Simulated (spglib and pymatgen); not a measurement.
Film: Sr2GdRuO6, I4/m (No. 87), a = b = 5.8349 Å, c = 8.4444 Å, α = β = γ = 90.00°.

Substrate: CaF2, Fm-3m (No. 225), a = b = c = 5.5160 Å, α = β = γ = 90.00°; face (111).

### Question
How well do low-index faces of Sr2GdRuO6 match CaF2 (111)? Give a small common cell within about 3 % in length and 1 % in angle.

### Answer
This is not unique; one that fits is lattice matching after Zur and McGill, cells up to 250 Å², about 3 % in length and 1 % in angle, strain as put on the film; geometry alone, chemistry at the interface ignored.

```tsv
film face	film meshes	substrate meshes	area (Å²)	side 1 (Å)	side 2 (Å)	angle (°)	strain 1 (%)	strain 2 (%)
(001)	none	–	–	–	–	–	–	–
(100)	4	15	197.6	11.70	17.87	70.9	+0.3	+0.0
(110)	none	–	–	–	–	–	–	–
(101)	4	9	118.6	11.70	11.70	60.0	+0.3	-0.9
```

CaF2: Coordinates from mp-2741 of the Materials Project (computed, not measured).

Structure: Materials Project mp-1079192, relaxed with DFT. By spglib and pymatgen, symprec 0.01 Å.
